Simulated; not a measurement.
# CaCl4 (built on the sites of a database entry of PbF4): following an unstable mode, part 2 of 3

Wanted: the energy along a soft mode of CaCl4 (built on the sites of a database entry of PbF4) and the structure at the end.

DFT LDA, scalar-relativistic, plane waves, norm-conserving pseudopotentials.

So far. Step 4 (The mode frozen in, largest atomic shift 0.6 Å): The run ends at a pressure of 0.51 GPa, with forces up to 0.082 eV/Å. Step 5 (Energy along the mode, all amplitudes (two of the runs …): The lowest of the steps tried is the last one, at 0.6 Å, 28.7 meV/atom below the parent; the bottom of the well need not coincide with a step.

The structure was built from a prototype and need not be the compound's stable phase.

### 6. Relaxing from the distorted cell

Starting from the lowest point found, all atoms and the cell are let go, so that strain and other modes of the same symmetry can join in.

The input, input.yaml:

```yaml
crystal:
  lattice:
    - [-2.6586673364, 2.6586673364, 4.1622433419]
    - [2.6586673364, -2.6586673364, 4.1622433419]
    - [2.6586673364, 2.6586673364, -4.1622433419]
  atoms:
    - { symbol: Ca, position: [0.0, 0.0, 0.0] }
    - { symbol: Cl, position: [0.3192346376, 0.2063961504, -0.1128384871] }
    - { symbol: Cl, position: [0.6807653624, 0.7936038496, 0.1128384871] }
    - { symbol: Cl, position: [0.5, 0.0, 0.5] }
    - { symbol: Cl, position: [0.0, 0.5, 0.5] }
kpoints:
  mp_grid: { grid: [12, 12, 12] }
hamiltonian:
  xc: lda
  pseudopotentials: { kind: nc }
scf:
  occupations: { method: methfessel_paxton, width: 0.2 }
output:
  forces: true
  stress: true
  eigenvalues: true
relax:
  adjacent_minimum: "off"
  f_tol: 0.002
  max_steps: 120
  cell: { stress_tol: 0.03 }
```

Started as:

```sh
dft run input.yaml --threads 4 --pin off --max-ram 14336MiB --backend cpu --events-out ev --progress --plain --runs-dir out
```

Numbers of over 12 decimals in the logs are rounded to 6 here.

Output:

```text
[...]
Crystal: 5 atoms, lattice volume = 117.683 Å³
Basis set: ecut = 979.609905 eV, 8153 PW (Γ)
Bands: 24, of which v1, the nominal top of the filled ones, is band 19 counted from 1 (18 counted from 0)
Symmetry: 4 space group operations
[...]
k-points: 476 of 1728
[...]
SCF iter   1: F=—  HF=-2847.530224 eV  |F-HF|=—  |Δ(HF+E_count)|=         —  Δρ=9.00e-2  dr2=2.12e1  ethr=3.10e-3  ⟨swp⟩=13.7  Hψ=101534  notcnv=0
[...]
SCF iter  12: F=-2842.700707 eV  HF=-2842.700707 eV  |F-HF|=1.98e-9  |Δ(HF+E_count)|=   1.96e-9  S|Δr|=    0.00e0  Δρ=1.90e-6  dr2=5.32e-9  ethr=2.63e-10  ⟨swp⟩=9.9  Hψ=72957  notcnv=0
SCF 1 converged in 12 iterations: F = -2842.700707 eV  dr2 = 5.32e-9
relax step   1: F+E_penalty+E_count = -2842.70070707 eV  Δ(F+E_penalty+E_count) = +0.000e0 eV  max|allowed force component| = 7.955e-2 eV/Å  Δτ_max = 0.0000 Å  P = +0.513 GPa  Ω = 117.683 Å³  (12 SCF iters, dr2 threshold 1.00e-7 eV, accepted)
Crystal: 5 atoms, lattice volume = 120.813 Å³
Basis set: ecut = 979.609905 eV, 8415 PW (Γ)
[...]
iter 1 solved again at ethr=1.06e-3 eV; its pass at ethr=3.10e-3 eV (dr2=4.01e-1 eV) is discarded
[...]
SCF iter   9: F=-2843.199864 eV  HF=-2843.199864 eV  |F-HF|=2.79e-8  |Δ(HF+E_count)|=   1.01e-7  S|Δr|=    0.00e0  Δρ=4.16e-6  dr2=3.24e-8  ethr=1.32e-9  ⟨swp⟩=7.6  Hψ=58546  notcnv=0
SCF 2 converged in 9 iterations: F = -2843.199864 eV  dr2 = 3.24e-8
relax step   2: F+E_penalty+E_count = -2843.19986381 eV  Δ(F+E_penalty+E_count) = -4.992e-1 eV  max|allowed force component| = 5.975e-1 eV/Å  Δτ_max = 0.0997 Å  P = -1.135 GPa  Ω = 120.813 Å³  energy of the carried Pulay correction = -2.673e-5 eV  (9 SCF iters, dr2 threshold 5.00e-7 eV, accepted)
Crystal: 5 atoms, lattice volume = 122.140 Å³
Basis set: ecut = 979.609905 eV, 8499 PW (Γ)
[...]
SCF iter   6: F=-2843.719979 eV  HF=-2843.719979 eV  |F-HF|=4.30e-8  |Δ(HF+E_count)|=   2.27e-7  S|Δr|=    0.00e0  Δρ=1.15e-5  dr2=2.00e-7  ethr=1.32e-9  ⟨swp⟩=11.1  Hψ=70035  notcnv=0
SCF 3 converged in 6 iterations: F = -2843.719979 eV  dr2 = 2.00e-7
relax step   3: F+E_penalty+E_count = -2843.71997915 eV  Δ(F+E_penalty+E_count) = -5.201e-1 eV  max|allowed force component| = 4.149e-1 eV/Å  Δτ_max = 0.0034 Å  P = -0.693 GPa  Ω = 122.140 Å³  energy of the carried Pulay correction = -3.786e-5 eV  (6 SCF iters, dr2 threshold 5.00e-7 eV, accepted)
[... from here on, the SCF cycles and remarks between the steps are left out ...]
relax step   4: F+E_penalty+E_count = -2843.84343678 eV  Δ(F+E_penalty+E_count) = -1.235e-1 eV  max|allowed force component| = 7.975e-1 eV/Å  Δτ_max = 0.0672 Å  P = +2.571 GPa  Ω = 119.916 Å³  energy of the carried Pulay correction = -1.914e-5 eV  (6 SCF iters, dr2 threshold 5.00e-7 eV, accepted)
relax step   5: F+E_penalty+E_count = -2843.97749798 eV  Δ(F+E_penalty+E_count) = -1.341e-1 eV  max|allowed force component| = 3.141e-1 eV/Å  Δτ_max = 0.1425 Å  P = -0.151 GPa  Ω = 127.526 Å³  energy of the carried Pulay correction = -8.177e-5 eV  (6 SCF iters, dr2 threshold 5.00e-7 eV, accepted)
relax step   6: F+E_penalty+E_count = -2844.02156484 eV  Δ(F+E_penalty+E_count) = -4.407e-2 eV  max|allowed force component| = 1.164e-1 eV/Å  Δτ_max = 0.0970 Å  P = +0.498 GPa  Ω = 123.790 Å³  energy of the carried Pulay correction = -5.151e-5 eV  (6 SCF iters, dr2 threshold 5.00e-7 eV, accepted)
relax step   7: F+E_penalty+E_count = -2844.04753730 eV  Δ(F+E_penalty+E_count) = -2.597e-2 eV  max|allowed force component| = 7.443e-2 eV/Å  Δτ_max = 0.0404 Å  P = +0.030 GPa  Ω = 123.225 Å³  energy of the carried Pulay correction = -4.686e-5 eV  (6 SCF iters, dr2 threshold 5.00e-7 eV, accepted)
relax step   8: F+E_penalty+E_count = -2844.05441671 eV  Δ(F+E_penalty+E_count) = -6.879e-3 eV  max|allowed force component| = 2.511e-2 eV/Å  Δτ_max = 0.0569 Å  P = +0.040 GPa  Ω = 123.758 Å³  energy of the carried Pulay correction = -5.125e-5 eV  (6 SCF iters, dr2 threshold 3.46e-7 eV, accepted)
relax step   9: F+E_penalty+E_count = -2844.05485109 eV  Δ(F+E_penalty+E_count) = -4.344e-4 eV  max|allowed force component| = 2.373e-3 eV/Å  Δτ_max = 0.0226 Å  P = +0.054 GPa  Ω = 123.718 Å³  energy of the carried Pulay correction = -5.092e-5 eV  (6 SCF iters, dr2 threshold 3.94e-8 eV, accepted)
relax step  10: F+E_penalty+E_count = -2844.05498747 eV  Δ(F+E_penalty+E_count) = -1.364e-4 eV  max|allowed force component| = 2.196e-3 eV/Å  Δτ_max = 0.0042 Å  P = +0.020 GPa  Ω = 123.707 Å³  energy of the carried Pulay correction = -5.084e-5 eV  (4 SCF iters, dr2 threshold 8.48e-8 eV, accepted)
relax step  11: F+E_penalty+E_count = -2844.05500588 eV  Δ(F+E_penalty+E_count) = -1.841e-5 eV  max|allowed force component| = 2.508e-3 eV/Å  Δτ_max = 0.0016 Å  P = -0.011 GPa  Ω = 123.902 Å³  energy of the carried Pulay correction = -5.244e-5 eV  (5 SCF iters, dr2 threshold 6.42e-9 eV, accepted)
relax step  12: F+E_penalty+E_count = -2844.05500976 eV  Δ(F+E_penalty+E_count) = -3.875e-6 eV  max|allowed force component| = 1.522e-4 eV/Å  Δτ_max = 0.0006 Å  P = -0.001 GPa  Ω = 123.850 Å³  energy of the carried Pulay correction = -5.201e-5 eV  (5 SCF iters, dr2 threshold 3.93e-10 eV, accepted)
relax step  13: F+E_penalty+E_count = -2844.06557672 eV  Δ(F+E_penalty+E_count) = -1.057e-2 eV  max|allowed force component| = 1.570e-4 eV/Å  Δτ_max = 0.0000 Å  P = +0.108 GPa  Ω = 123.850 Å³  stress off target by 2.60e-1 GPa  SCF on the basis re-selected at this cell (its energy is not comparable with the rows above)  (7 SCF iters)
relax step  14: F+E_penalty+E_count = -2844.06695996 eV  Δ(F+E_penalty+E_count) = -1.383e-3 eV  max|allowed force component| = 2.173e-3 eV/Å  Δτ_max = 0.0185 Å  P = +0.027 GPa  Ω = 124.401 Å³  energy of the carried Pulay correction = -4.801e-6 eV  (5 SCF iters, dr2 threshold 1.68e-7 eV, accepted)
relax step  15: F+E_penalty+E_count = -2844.06669905 eV  Δ(F+E_penalty+E_count) = +2.609e-4 eV  max|allowed force component| = 4.910e-2 eV/Å  Δτ_max = 0.0235 Å  P = -0.103 GPa  Ω = 124.679 Å³  energy of the carried Pulay correction = -7.355e-6 eV  (6 SCF iters, dr2 threshold 1.76e-8 eV, rejected (line search))
relax step  16: F+E_penalty+E_count = -2844.06718386 eV  Δ(F+E_penalty+E_count) = -2.239e-4 eV  max|allowed force component| = 1.004e-3 eV/Å  Δτ_max = 0.0079 Å  P = +0.015 GPa  Ω = 124.519 Å³  energy of the carried Pulay correction = -5.882e-6 eV  (8 SCF iters, accepted)
relax step  17: F+E_penalty+E_count = -2844.06723152 eV  Δ(F+E_penalty+E_count) = -4.766e-5 eV  max|allowed force component| = 3.729e-3 eV/Å  Δτ_max = 0.0055 Å  P = -0.016 GPa  Ω = 124.675 Å³  energy of the carried Pulay correction = -7.333e-6 eV  (6 SCF iters, dr2 threshold 4.50e-9 eV, accepted)
relax step  18: F+E_penalty+E_count = -2844.06709574 eV  Δ(F+E_penalty+E_count) = +1.358e-4 eV  max|allowed force component| = 1.772e-2 eV/Å  Δτ_max = 0.0075 Å  P = +0.069 GPa  Ω = 124.545 Å³  energy of the carried Pulay correction = -6.130e-6 eV  (6 SCF iters, dr2 threshold 2.56e-9 eV, rejected (line search))
relax step  19: F+E_penalty+E_count = -2844.06723823 eV  Δ(F+E_penalty+E_count) = -6.711e-6 eV  max|allowed force component| = 1.161e-4 eV/Å  Δτ_max = 0.0007 Å  P = -0.000 GPa  Ω = 124.638 Å³  energy of the carried Pulay correction = -6.992e-6 eV  (8 SCF iters, accepted)
[...]
SCF iter   9: F=-2844.067251 eV  HF=-2844.067251 eV  |F-HF|=1.27e-11  |Δ(HF+E_count)|=  1.59e-11  S|Δr|=    0.00e0  Δρ=1.19e-7  dr2=1.78e-11  ethr=1.00e-12  ⟨swp⟩=8.6  Hψ=67366  notcnv=0
SCF 20 converged in 9 iterations: F = -2844.067251 eV  dr2 = 1.78e-11
relax step  20: F+E_penalty+E_count = -2844.06725105 eV  Δ(F+E_penalty+E_count) = -1.282e-5 eV  max|allowed force component| = 1.118e-4 eV/Å  Δτ_max = 0.0000 Å  P = -0.000 GPa  Ω = 124.638 Å³  stress off target by 1.65e-3 GPa  SCF on the basis re-selected at this cell (its energy is not comparable with the rows above)  (9 SCF iters)
[...]
SCF converged after 9 iterations
[...]
Free energy (F): -2844.067251 eV
[...]
Internal energy: -2844.067251 eV  (E = F + TS)
E sigma→0 (E₀):  -2844.067251 eV
Fermi energy:    3.499098 eV
Step filling:    the computed levels leave a gap of 1.8468 eV = 9.2 smearing widths at the electron count; against every level under it full and every level over it empty, smearing changes F+E_penalty+E_count by +1.22e-9 meV and its σ→0 estimate by -1.28e-8 meV
[...]
--- Forces (eV/Å), atoms counted from 1 ---
  atom   1  Ca     0.00000000     0.00000000     0.00000000
  atom   2  Cl     0.00000640    -0.00000000     0.00011182
  atom   3  Cl    -0.00000640     0.00000000    -0.00011182
  atom   4  Cl     0.00000000     0.00000000     0.00000000
  atom   5  Cl     0.00000000     0.00000000     0.00000000
  max |Σ_I F_I| component: 1.36e-20 eV/Å
--- Stress (GPa, compression-positive) ---
       -0.000115       0.000000       0.001416
        0.000000       0.000027       0.000000
        0.001416       0.000000      -0.000343
  P = ⅓ Tr σ = -0.0001 GPa (-0.001 kbar)
--- Band table (eV; the first three rows and the last of 476) ---
  k-point 0: bands = [... 15 lower, 1.3478, 1.5051, 1.8857, 2.1319, 5.1891, 6.9954, 7.1837, 8.2098, ... 1 higher]
  k-point 1: bands = [... 15 lower, 1.4492, 1.4757, 1.9575, 2.0976, 5.0403, 7.1337, 7.3109, 8.2876, ... 1 higher]
  k-point 2: bands = [... 15 lower, 1.4125, 1.5667, 1.9956, 2.2982, 4.7049, 7.4920, 7.6511, 8.3136, ... 1 higher]
  k-point 475: bands = [... 15 lower, 1.2999, 1.3566, 1.8542, 2.3687, 5.0076, 7.3885, 7.6540, 7.7604, ... 1 higher]
--- Relaxed structure (18 steps of the walk, 16 accepted, 2 SCFs on fresh bases) ---
  F+E_penalty+E_count = -2844.06725105 eV   max|allowed force component| = 1.118e-4 eV/Å   (the final SCF, on the basis selected at the relaxed cell)
  cell:  # Å, volume = 124.6376 Å³
    - [-1.610047, 2.834838, 4.007472]
    - [3.412851, -2.834838, 5.159028]
    - [1.610047, 2.834838, -4.007472]
  atoms:
    - { symbol: Ca, position: [1.667104331468456e-19, 1.667104331468456e-19, 0] }
    - { symbol: Cl, position: [0.298347, 0.243429, -0.054917] }
    - { symbol: Cl, position: [0.701653, 0.756571, 0.054917] }
    - { symbol: Cl, position: [0.5, 1.667104331468456e-19, 0.5] }
    - { symbol: Cl, position: [-2.7755575615628914e-17, 0.500000, 0.5] }
```

Wall time 24 min (4 threads of Arm Neoverse V1, shared host); peak memory 3 GiB.

Relaxation path:

| step | energy less that of the first step (eV) | largest force component (eV/Å) | pressure (GPa) | volume (Å³) |
| --- | --- | --- | --- | --- |
| 1 | 0.0000 | 0.0795 | 0.51 | 117.68 |
| 2 | -0.4992 | 0.5975 | -1.14 | 120.81 |
| 3 | -1.0193 | 0.4149 | -0.69 | 122.14 |
| 4 | -1.1427 | 0.7975 | 2.57 | 119.92 |
| 5 | -1.2768 | 0.3141 | -0.15 | 127.53 |
| 6 | -1.3209 | 0.1164 | 0.50 | 123.79 |
| 7 | -1.3468 | 0.0744 | 0.03 | 123.22 |
| 8 | -1.3537 | 0.0251 | 0.04 | 123.76 |
| 9 | -1.3541 | 0.0024 | 0.05 | 123.72 |
| 10 | -1.3543 | 0.0022 | 0.02 | 123.71 |
| 11 | -1.3543 | 0.0025 | -0.01 | 123.90 |
| 12 | -1.3543 | 0.0002 | 0.00 | 123.85 |
| 13* | -1.3649 | 0.0002 | 0.11 | 123.85 |
| 14 | -1.3663 | 0.0022 | 0.03 | 124.40 |
| 15 | -1.3660 | 0.0491 | -0.10 | 124.68 |
| 16 | -1.3665 | 0.0010 | 0.01 | 124.52 |
| 17 | -1.3665 | 0.0037 | -0.02 | 124.67 |
| 18 | -1.3664 | 0.0177 | 0.07 | 124.54 |
| 19 | -1.3665 | 0.0001 | 0.00 | 124.64 |
| 20* | -1.3665 | 0.0001 | 0.00 | 124.64 |

Relaxation steps marked * repeat the geometry before them on a plane-wave basis chosen anew for their cell, so energy and pressure can jump there. Relaxation steps 15, 18 were tried and not accepted.

Forces are held to the 4 operations that the run works with; a distortion that breaks them can't arise in this run.

| cell as run | before | after | change |
| --- | --- | --- | --- |
| a (Å) | 5.609 | 5.166 | -7.9 % |
| b (Å) | 5.609 | 6.804 | +21.3 % |
| c (Å) | 5.609 | 5.166 | -7.9 % |
| α (°) | 123.41 | 131.33 | +6.4 % |
| β (°) | 123.41 | 113.44 | -8.1 % |
| γ (°) | 84.19 | 78.27 | -7.0 % |
| volume (Å³/atom) | 23.54 | 24.93 | +5.9 % |

The atoms that moved most (Å, as changes of fractional coordinates times the final cell):

| atom | dx | dy | dz | length |
| --- | --- | --- | --- | --- |
| Cl3 | -0.253 | 0.000 | 0.125 | 0.282 |
| Cl2 | 0.253 | 0.000 | -0.125 | 0.282 |

Final coordinates:

```cif
data_structure
_symmetry_space_group_name_H-M 'P 1'
_symmetry_Int_Tables_number 1
_cell_length_a 5.1661
_cell_length_b 6.8044
_cell_length_c 5.1661
_cell_angle_alpha 131.334
_cell_angle_beta 113.439
_cell_angle_gamma 78.275
_cell_volume 124.64
loop_
_atom_site_label
_atom_site_type_symbol
_atom_site_fract_x
_atom_site_fract_y
_atom_site_fract_z
_atom_site_occupancy
Ca1 Ca 0.00000 0.00000 0.00000 1
Cl2 Cl 0.29835 0.24343 0.94508 1
Cl3 Cl 0.70165 0.75657 0.05492 1
Cl4 Cl 0.50000 0.00000 0.50000 1
Cl5 Cl 0.00000 0.50000 0.50000 1
```

Numbers from this step:

| Quantity | Value |
| --- | --- |
| pressure | -1.44e-4 GPa |
| volume per atom | 24.93 Å³ |
| gap on the k-mesh | 1.847 eV |

The distorted start has space group C2/m; the relaxation ends in C2/m.

### 7. The new phase in its own primitive cell

The relaxed structure is symmetrised, reduced to its primitive cell and relaxed tightly, as its phonons need.

The input, input.yaml:

```yaml
crystal:
  lattice:
    - [4.3188062642, -2.8348384904, 0.0]
    - [4.3188062642, 2.8348384904, 0.0]
    - [-0.8039901544, 0.0, 5.0901068939]
  atoms:
    - { symbol: Ca, position: [0.0, 0.0, 0.0] }
    - { symbol: Cl, position: [0.2983467073, 0.2983467073, 0.243429471] }
    - { symbol: Cl, position: [0.7016532927, 0.7016532927, 0.756570529] }
    - { symbol: Cl, position: [0.5, 0.5, 0.0] }
    - { symbol: Cl, position: [0.0, 0.0, 0.5] }
kpoints:
  mp_grid: { grid: [6, 6, 6] }
hamiltonian:
  xc: lda
  pseudopotentials: { kind: nc }
scf:
  occupations: { method: fixed }
output:
  forces: true
  stress: true
  eigenvalues: true
relax:
  adjacent_minimum: "off"
  f_tol: 0.001
  max_steps: 60
  cell: { stress_tol: 0.01 }
```

Output:

```text
[...]
Crystal: 5 atoms, lattice volume = 124.638 Å³
Basis set: ecut = 979.609905 eV, 8653 PW (Γ)
Bands: 24, of which v1, the nominal top of the filled ones, is band 19 counted from 1 (18 counted from 0)
Symmetry: 4 space group operations
[...]
k-points: 68 of 216
[...]
cell:  # Å, volume = 124.6376 Å³
    - [4.3188062642, -2.8348384904, 0.0]
    - [4.3188062642, 2.8348384904, 0.0]
    - [-0.8039901544, 0.0, 5.0901068939]
  atoms:
    - { symbol: Ca, position: [0.0, 0.0, 0.0] }
    - { symbol: Cl, position: [0.2983467073, 0.2983467073, 0.243429471] }
    - { symbol: Cl, position: [0.7016532927, 0.7016532927, 0.756570529] }
    - { symbol: Cl, position: [0.5, 0.5, 0.0] }
    - { symbol: Cl, position: [0.0, 0.0, 0.5] }
[key lines of the parts left out:]
SCF converged after 6 iterations
Free energy (F): -2844.067237 eV
Fermi energy:    2.572041 eV
P = ⅓ Tr σ = -0.0001 GPa (-0.001 kbar)
```

Elapsed: 30 s, on 4 threads; peak memory 0.88 GiB.

Little changed from the start: no atom moved by 0.005 Å and no cell edge by 0.1 %.

Numbers from this step:

* pressure: -1.17e-4 GPa
* direct gap on mesh: 1.847 eV

The largest force component left is 0.22 meV/Å and the pressure is 0.000 GPa, within the tolerances set. The cell now holds 24.93 Å³/atom.

(Continued in part 3 of 3.)

[Logs are printed without paths, hosts, clocks, repeated set-up lines and the standing remarks that a program may print on its own settings, such as how far it seeks lower states.]

[Hosts, paths, dates, database ids (printed as entryN), source tags and the programs' standing remarks are cut or masked in the printed files.]
